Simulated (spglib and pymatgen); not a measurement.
Given:

```xyz
5
Lattice="-2.1365 2.1365 5.6172 2.1365 -2.1365 5.6172 2.1365 2.1365 -5.6172" Properties=species:S:1:pos:R:3 pbc="T T T"
Ce     0.0000     0.0000     0.0000
Al     0.0000     2.1365     2.8086
Al     2.1365     0.0000     2.8086
Al     0.0000     0.0000     4.3524
Al     0.0000     0.0000     6.8819
```

Problem. Reduce this cell to its standard setting and name the space group.

Solution. Tetragonal, point group 4/mmm, Pearson symbol tI10; the primitive cell holds 5 atoms. Sites, in one of the equivalent choices of origin:

Space group I4/mmm (No. 139); a = 4.273 Å, b = 4.273 Å, c = 11.234 Å, α = 90.00°, β = 90.00°, γ = 90.00°

| atom | site | symmetry | x | y | z |
|---|---|---|---|---|---|
| Ce | 2a | 4/mmm | 0.0000 | 0.0000 | 0.0000 |
| Al | 4d | -4m2 | 0.0000 | 0.5000 | 0.2500 |
| Al | 4e | 4mm | 0.0000 | 0.0000 | 0.3874 |

The structure is the DFT-relaxed one (GGA, GGA+U or r2SCAN) of Materials Project entry mp-2289. By spglib and pymatgen, symprec 0.01 Å.
